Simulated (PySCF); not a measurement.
Isomers of C5H8. Isolated molecules, 0 K electronic values unless said otherwise. One relaxed conformer stands for each flexible species; it need not be the lowest. Strings in code marks are SMILES.

The T1 excitation (TDA) from two functionals at the same geometries (B3LYP-D3(BJ)/def2-TZVP), both in PySCF: PBE-D3(BJ)/def2-TZVP and B3LYP-D3(BJ)/def2-TZVP. B3LYP has the VWN-RPA correlation part, as in Gaussian. Excitations are Tamm–Dancoff values on a coarser integration grid. The basis has no diffuse functions, so Rydberg states are missing or too high.

| species | B3LYP-D3(BJ)/def2-TZVP (eV) |
|---|---|
| `CC1(C)C=C1` | 4.23 |
| `C#CC(C)C` | 5.51 |
| `C[C@@H]1C(C1)=C` | 4.42 |
| `C(/C=C\C)=C` (C–C–C–C torsion 180°) | 3.17 |
| `C1C(C=1)CC` (C–C–C–C torsion 147°) | 4.20 |
| `C#CCCC` | 5.51 |
| `CC1CCC=1` | 4.37 |
| `C1CC21CC2` | 7.72 |
| `CCC1=CC1` (C–C–C–C torsion 0°) | 4.33 |
| `CC=C1CC1` | 4.37 |

Problem. What does PBE-D3(BJ)/def2-TZVP give for each?

Solution. 
- `CC1(C)C=C1`: 4.21
- `C#CC(C)C`: 5.48
- `C[C@@H]1C(C1)=C`: 4.43
- `C(/C=C\C)=C` (C–C–C–C torsion 180°): 3.16
- `C1C(C=1)CC` (C–C–C–C torsion 147°): 4.16
- `C#CCCC`: 5.49
- `CC1CCC=1`: 4.40
- `C1CC21CC2`: 7.37
- `CCC1=CC1` (C–C–C–C torsion 0°): 4.29
- `CC=C1CC1`: 4.36
Over these rows, drawn at random from the members with no instability flagged (it was tested for open shells, ions and some series alone), PBE minus B3LYP-D3(BJ): mean -0.05 eV, from -0.35 eV to +0.03 eV.
